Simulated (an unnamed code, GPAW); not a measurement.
# A C8 chain between two Sn chains: relaxation, then transmission at several levels, part 2 of 4

Wanted: T(E) of a C8 chain between two Sn chains at a relaxed geometry in two programs, beside the unrelaxed structure.

GPAW 26.7.0 and the unnamed code; unnamed-code plane waves; relaxation of the junction with the lead ends held (the session's first sound run).

So far. Step 2 (Relaxation): The relaxation lowered the energy of the cell by 1.19 eV.

**3. Plane waves, PBE**

Plane waves give the reference curve, free of the bias of atom-centred orbitals.

This step: unnamed-code plane waves; Landauer transmission by layers, zero bias (unnamed code).

Contents of input.yaml:

```yaml
crystal:
  lattice:
    - [9.0, 0.0, 0.0]
    - [0.0, 9.0, 0.0]
    - [0.0, 0.0, 43.1138]
  atoms:
    - { symbol: Sn, position: [0.5, 0.5, 0.0318923407] }
    - { symbol: Sn, position: [0.5, 0.5, 0.0956770222] }
    - { symbol: Sn, position: [0.5, 0.5, 0.1594617037] }
    - { symbol: Sn, position: [0.5, 0.5, 0.2232463851] }
    - { symbol: Sn, position: [0.4349474921, 0.4978979676, 0.2875320598] }
    - { symbol: Sn, position: [0.6039791466, 0.5008509346, 0.3505834296] }
    - { symbol: C, position: [0.4986915782, 0.5003315907, 0.3950744508] }
    - { symbol: C, position: [0.494563189, 0.50045328, 0.4243160673] }
    - { symbol: C, position: [0.4899522995, 0.5007254608, 0.4553384764] }
    - { symbol: C, position: [0.4883214031, 0.500471045, 0.4844616214] }
    - { symbol: C, position: [0.4885056294, 0.5007753221, 0.5153300912] }
    - { symbol: C, position: [0.4898682493, 0.5005213372, 0.5444540054] }
    - { symbol: C, position: [0.4946386206, 0.5000676811, 0.5754743572] }
    - { symbol: C, position: [0.4988590201, 0.4994100339, 0.6047133994] }
    - { symbol: Sn, position: [0.6031462019, 0.4889148742, 0.6492458701] }
    - { symbol: Sn, position: [0.4356806558, 0.5073476114, 0.7124110156] }
    - { symbol: Sn, position: [0.5, 0.5, 0.7767536149] }
    - { symbol: Sn, position: [0.5, 0.5, 0.8405382963] }
    - { symbol: Sn, position: [0.5, 0.5, 0.9043229778] }
    - { symbol: Sn, position: [0.5, 0.5, 0.9681076593] }
kpoints:
  mp_grid: { grid: [1, 1, 2] }
hamiltonian:
  xc: pbe
scf:
  occupations: { method: fermi_dirac, width: 0.1 }
output:
  transmission:
    leads: [[0, 1]]
    e_range: [-2, 2]
    de: 0.025
    kmesh: [1, 1]
    reduced_basis: true
  write_potential: true
  write_density: true
  volumetric_format: npy
```

On the command line:

```bash
dft run input.yaml --threads 4 --pin off --max-ram 8192MiB --backend cpu --events-out ev --progress --plain --runs-dir out
```

Numbers of over 12 decimals in the logs are rounded to 6 here.

Output:

```text
[...]
Crystal: 20 atoms, lattice volume = 3492.218 Å³
Basis set: ecut = 420 eV, 68157 PW (Γ)
Bands: 120, of which v1, the nominal top of the filled ones, is band 100 counted from 1 (99 counted from 0)
Symmetry: 1 space group operations
[...]
k-points: 2
[...]
SCF iter   1: F=—  HF=-74273.326811 eV  |F-HF|=—  |Δ(HF+E_count)|=         —  Δρ=2.55e-3  dr2=3.58e0  ethr=1.77e-3  ⟨swp⟩=6.5  Hψ=920  notcnv=0
[...]
SCF iter  10: F=-74273.195867 eV  HF=-74273.195867 eV  |F-HF|=3.54e-9  |Δ(HF+E_count)|=   1.49e-8  Δρ=3.27e-7  dr2=6.21e-9  ethr=5.00e-11  ⟨swp⟩=4.0  Hψ=525  notcnv=0
SCF 1 converged in 10 iterations: F = -74273.195867 eV  dr2 = 6.21e-9
[...]
transmission: 54 of 324 steps passed
transmission: 108 of 324 steps passed
[...]
transmission: 324 of 324 steps passed
WARN: The output density's exchange-correlation potential varies sharply where the density is thin. Do not read a vacuum level from v_tot or v_xc, or from such a field of the output density. On a cell that repeats whose density bears no net charge and no dipole along the vacuum's axis use v_es (v_loc + v_h of the components); under efield.dipole_correction with no amplitude use v_es + v_field, which holds any externa [...]
SCF converged after 10 iterations
Free energy (F): -74273.195867 eV
[...]
Internal energy: -74272.674919 eV  (E = F + TS)
E sigma→0 (E₀):  -74272.935393 eV
Entropy (-TS):   -0.520947 eV (-26.047 meV/atom)
Fermi energy:    -2.872249 eV
[...]
--- Band table (eV) ---
  k-point 0: bands = [... 96 lower, -3.3235, -3.0908, -3.0308, -2.9597, -2.8823, -2.6581, -2.4151, -2.3536, ... 16 higher]
  k-point 1: bands = [... 96 lower, -3.2602, -3.1096, -3.0436, -3.0300, -2.7465, -2.6363, -2.5982, -2.4739, ... 16 higher]
--- Transmission ---
  basis      : 717 plane waves across, 54 finite elements along
  points     : 1, standing for a mesh of 1 x 1
  filling    : by the input's occupations and mesh, since the crystals that have channels conduct as metals do. If one of these is a semiconductor, that mesh has misplaced its level
  energies   : 161 from -2.000000 to 2.000000 eV about the Fermi level, 0.025000 eV apart; the leads are filled to 0.000000 eV, and channels, transmission and decay are at 0.000000 eV
  crystal 0  : Sn1, at the sites [0, 1], period 2.7500 Å, over 22.00 Å; its Hamiltonian steps by up to 1.7 meV
    offset         : up to 0.0000 Å between an atom of the period and one for which it stands
    filled         : 3.3 meV under the level at which it is neutral
    channels       : 3.000000e0 a spin
    conductance    : 2.8697e14 S/m² at 300 K; may be off by some 0.0 % by where its bands' edges are placed, 0.0 % from the distance to neutral
  junction   : crystal 0 to crystal 0, 0.70 to 41.06 Å
    transmission   : 7.678849e-1 a spin
    error estimate : 2.092955e-4 a spin from the reduction of the transverse basis, at the most 1.630351e-3 at 1.500000 eV
    conductance    : 7.3233e13 S/m² at 300 K (7.3235e13 on every other energy)
    error estimate : 0.0 % from the energy spacing and 0.0 % from band edges of the leads and from resonances (wavevectors taken as independent; lower de), 0.0 % from the reduction of the transverse basis, 0.4 % from the steps of its leads' Hamiltonians or their offsets (lay more layers), 0.4 % from the distance to neutral
    resistance     : 1.0170e-2 Ω µm² beyond half of each lead's own
```

Run time: 2.3 min. Hardware: 4 threads of Arm Neoverse V1, shared host; peak memory 4.6 GiB.

This step gave:

```yaml
free_energy: -74273.1959 eV
lead_level: 0 eV from the Fermi level
transmission_at_the_fermi_level_one_spin: 0.7679
open_channels_of_the_lead_at_the_fermi_level_one_spin: 3
step_of_the_potential_along_the_lead: 1.7 meV
offset_of_the_lead: 0 Å
filling_of_the_lead_less_its_bulk_value_in_size: 3.3 meV
conductance: 0.7656 G₀
```

One spin. Transmission, zone mean against energy, zero at the Fermi level:

energy (eV), transmission, zone mean and a bar:
```
   -2.000       0.01 
   -1.900       0.02 
   -1.800       0.04 #
   -1.700       0.08 #
   -1.600       0.22 ####
   -1.500       0.78 #################
   -1.450       1.00 #####################
   -1.400       0.66 ##############
   -1.300       0.25 #####
   -1.200       0.13 ##
   -1.100       0.09 ##
   -1.000       0.07 #
   -0.900       0.07 #
   -0.800       0.13 ##
   -0.700       0.20 ####
   -0.600       0.24 #####
   -0.500       0.28 ######
   -0.400       0.33 #######
   -0.300       0.42 #########
   -0.200       0.54 ###########
   -0.100       0.66 ##############
    0.000       0.77 ################
    0.100       0.85 ##################
    0.200       0.93 ####################
    0.300       1.01 #####################
    0.400       1.08 #######################
    0.500       1.14 ########################
    0.600       1.17 #########################
    0.700       1.18 #########################
    0.725       1.18 #########################
    0.800       1.18 #########################
    0.900       1.15 #########################
    1.000       1.12 ########################
    1.100       1.08 #######################
    1.200       1.07 #######################
    1.300       1.11 ########################
    1.400       1.22 ##########################
    1.500       1.26 ###########################
    1.600       1.41 ##############################
    1.700       1.28 ###########################
    1.800       1.06 ######################
    1.900       0.97 #####################
    2.000       1.07 #######################
```

One spin. Table of open channels, zone mean by energy, zero at the Fermi level:

```
energy (eV)  open channels, zone mean
     -2.000                         1
     -1.900                         1
     -1.800                         1
     -1.700                         1
     -1.600                         1
     -1.500                         1
     -1.400                         1
     -1.300                         1
     -1.200                         1
     -1.100                         1
     -1.000                         1
     -0.900                         1
     -0.800                         3
     -0.700                         3
     -0.600                         3
     -0.500                         3
     -0.400                         3
     -0.300                         3
     -0.200                         3
     -0.100                         3
      0.000                         3
      0.100                         3
      0.200                         3
      0.300                         3
      0.400                         3
      0.500                         3
      0.600                         3
      0.700                         3
      0.800                         3
      0.900                         3
      1.000                         3
      1.100                         3
      1.200                         3
      1.300                         3
      1.400                         3
      1.500                         3
      1.600                         3
      1.700                         3
      1.800                         3
      1.900                         3
      2.000                         3
```

Crystal 0, spin -, k parallel (0, 0); distinct values, listed up to 1.5 1/Å. Table of Im kz of the slowest decaying states by energy, zero at the Fermi level:

```
energy (eV)  decay 1 (Å⁻¹)  decay 2 (Å⁻¹)  decay 3 (Å⁻¹)  decay 4 (Å⁻¹)
     -2.000          0.515          0.516           1.19           1.31
     -1.800          0.471          0.472           1.17           1.29
     -1.600          0.421          0.422           1.15           1.27
     -1.400          0.365          0.365           1.12           1.25
     -1.200          0.296          0.297           1.10           1.22
     -1.000          0.205          0.207           1.07           1.20
     -0.800           1.05           1.18           1.26           1.26
     -0.600           1.02           1.16           1.24           1.24
     -0.400          0.996           1.13           1.22           1.22
     -0.200          0.969           1.11           1.20           1.20
      0.000          0.940           1.09           1.18           1.18
      0.200          0.911           1.06           1.16           1.16
      0.400          0.881           1.03           1.14           1.14
      0.600          0.850           1.01           1.12           1.12
      0.800          0.818          0.982           1.09           1.10
      1.000          0.784          0.954           1.07           1.08
      1.200          0.749          0.926           1.04           1.05
      1.400          0.713          0.897           1.02           1.03
      1.600          0.674          0.867          0.991           1.01
      1.800          0.633          0.835          0.963          0.982
      2.000          0.589          0.803          0.935          0.957
```

Crystal 0, spin -, k parallel (0, 0). The Re kz of states that move upwards by energy, zero at the Fermi level:

```
energy (eV)  channel 1 (Å⁻¹)  channel 2 (Å⁻¹)  channel 3 (Å⁻¹)
     -2.000            -1.06                -                -
     -1.800            -1.04                -                -
     -1.600            -1.02                -                -
     -1.400            -1.00                -                -
     -1.200           -0.984                -                -
     -1.000           -0.966                -                -
     -0.800           -0.949           0.0581           0.0626
     -0.600           -0.931            0.224            0.225
     -0.400           -0.914            0.312            0.312
     -0.200           -0.897            0.380            0.381
      0.000           -0.881            0.439            0.440
      0.200           -0.864            0.492            0.492
      0.400           -0.848            0.539            0.540
      0.600           -0.832            0.584            0.584
      0.800           -0.816            0.626            0.626
      1.000           -0.800            0.666            0.666
      1.200           -0.784            0.704            0.705
      1.400           -0.769            0.741            0.742
      1.600           -0.754            0.777            0.778
      1.800           -0.738            0.813            0.813
      2.000           -0.723            0.848            0.848
```

The electrostatic potential energy of an electron (with the applied field's), less the Fermi level, planar mean oscillates, so the rows of the table below give means over windows of 1.29 Å about each position, cut where the curve ends. Its first 14 maxima inside the range that stand out by 2 % of the span (Å: eV): 1.4: 3.61, 2.7: 4.13, 4.2: 3.62, 5.5: 4.11, 6.9: 3.59, 8.2: 4.09, 9.6: 3.58, 10.9: 4.06, 12.4: 3.41, 13.8: 3.85, 15.1: 3.41, 16.4: 4.05, 17.7: 4.33, 19.0: 4.38. Its first 14 minima: 0.9: 3.36, 1.9: 3.36, 3.6: 3.36, 4.6: 3.37, 6.3: 3.35, 7.3: 3.34, 9.1: 3.34, 10.2: 3.33, 11.9: 3.21, 12.9: 3.13, 14.7: 3.15, 15.7: 3.23, 17.0: 3.54, 18.3: 3.68.

The electrostatic potential energy of an electron (with the applied field's), less the Fermi level, planar mean by z; means over each step:

z (Å), electrostatic potential energy of an electron (with the applied field's), less the Fermi level, planar mean (eV) and a bar from the least value:
```
     0.65       3.67 ##############
     1.94       3.61 ############
     3.23       3.75 #################
     4.52       3.55 ##########
     5.80       3.81 ####################
     7.10       3.48 #######
     8.38       3.85 #####################
     9.68       3.43 #####
    10.96       3.83 ####################
    12.25       3.30 
    13.54       3.59 ###########
    14.84       3.30 
    16.12       3.68 ###############
    17.41       3.93 ########################
    18.71       4.02 ############################
    20.00       4.06 #############################
    21.29       4.08 ##############################
    22.57       4.07 ##############################
    23.86       4.04 #############################
    25.16       3.98 ##########################
    26.45       3.80 ###################
    27.73       3.34 ##
    29.03       3.55 ##########
    30.32       3.32 #
    31.61       3.63 #############
    32.90       3.57 ###########
    34.19       3.63 #############
    35.48       3.66 ##############
    36.77       3.58 ###########
    38.06       3.76 ##################
    39.35       3.54 #########
    40.64       3.84 #####################
    41.93       3.49 #######
```

The valence density, planar mean oscillates, so the rows of the table below give means over windows of 2.73 Å about each position, cut where the curve ends. Its first 14 maxima inside the range that stand out by 2 % of the span (Å: e/Å³): 1.4: 0.159, 4.2: 0.160, 6.9: 0.161, 9.6: 0.161, 12.4: 0.160, 15.1: 0.160, 18.0: 0.0418, 20.4: 0.0411, 23.0: 0.0411, 25.1: 0.0419, 28.0: 0.159, 30.8: 0.160, 33.5: 0.161, 36.2: 0.161. Its first 14 minima: 2.7: 0.0162, 5.5: 0.0161, 8.2: 0.0163, 11.1: 0.0164, 13.8: 0.0160, 16.1: 0.0251, 19.0: 0.0344, 21.6: 0.0348, 24.1: 0.0344, 27.0: 0.0251, 29.3: 0.0159, 32.0: 0.0163, 34.9: 0.0163, 37.7: 0.0161.

Table of valence density, planar mean by z; means over each step:

z (Å), valence density, planar mean (e/Å³) and a bar from the least value:
```
     1.36      0.063 ###################
     4.09      0.063 ###################
     6.82      0.063 ###################
     9.55      0.063 ###################
    12.28      0.063 ###################
    15.01      0.064 ####################
    17.74      0.038 #
    20.47      0.038 #
    23.20      0.038 #
    25.93      0.037 
    28.66      0.063 ###################
    31.39      0.063 ###################
    34.12      0.063 ###################
    36.85      0.063 ###################
    39.58      0.063 ###################
    42.31      0.078 ##############################
```

T at the Fermi level is 0.768 of 3 open channels a spin.

(Continued in part 3 of 4.)

[Logs are printed without paths, hosts, clocks, repeated set-up lines and the standing remarks that a program may print on its own settings, such as how far it seeks lower states.]

[Hosts, paths, dates, database ids (printed as entryN), source tags and the programs' standing remarks are cut or masked in the printed files.]
